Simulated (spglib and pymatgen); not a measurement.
Space group P6₃/mmc (No. 194); a = 5.3534 Å, b = 5.3534 Å, c = 4.3137 Å, α = 90.00°, β = 90.00°, γ = 120.00°

```tsv
atom	site	symmetry	x	y	z
Fe	2d	-6m2	0.6667	0.3333	0.2500
Rh	6h	mm2	0.1678	0.3356	0.2500
```

Q: Do the factor-group analysis of the Γ-point phonons.

A: Point group 6/mmm, 8 atoms in the primitive cell, 24 modes. Γ = A1g + A2g + 2B1g + E1g + 3E2g + 2A2u + B1u + B2u + 3E1u + E2u. Acoustic: A2u + E1u. IR active: A2u + 2E1u. Raman active: A1g + E1g + 3E2g. Silent: A2g + 2B1g + B1u + B2u + E2u. (Labels as in phonopy's character tables, standard setting.)

The structure is the DFT-relaxed one (GGA, GGA+U or r2SCAN) of Materials Project entry mp-1184368. Analysis: spglib and pymatgen, 0.01 Å.
